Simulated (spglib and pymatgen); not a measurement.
# TiBe₁₂ in P6/mmm

Space group P6/mmm (No. 191); a = b = 4.2288 Å, c = 7.3292 Å, α = β = 90.00°, γ = 120.00°

```csv
atom,site,symmetry,x,y,z
Ti,1a,6/mmm,0.0000,0.0000,0.0000
Be,2c,-6m2,0.3333,0.6667,0.0000
Be,2d,-6m2,0.3333,0.6667,0.5000
Be,2e,6mm,0.0000,0.0000,0.3475
Be,6i,2mm,0.5000,0.5000,0.2406
```

Task: How many optical modes are there at Γ, of which symmetry, and which show in IR and Raman spectra?

Result: Point group 6/mmm, 13 atoms in the primitive cell, 39 modes. Γ = 2A1g + 3B1g + B2g + 3E1g + 3E2g + 5A2u + B1u + B2u + 6E1u + E2u. Acoustic: A2u + E1u. IR active: 4A2u + 5E1u. Raman active: 2A1g + 3E1g + 3E2g. Silent: 3B1g + B2g + B1u + B2u + E2u. (Labels as in phonopy's character tables, standard setting.)

Coordinates from mp-11280 of the Materials Project (computed, not measured). (spglib and pymatgen; tolerance 0.01 Å.)
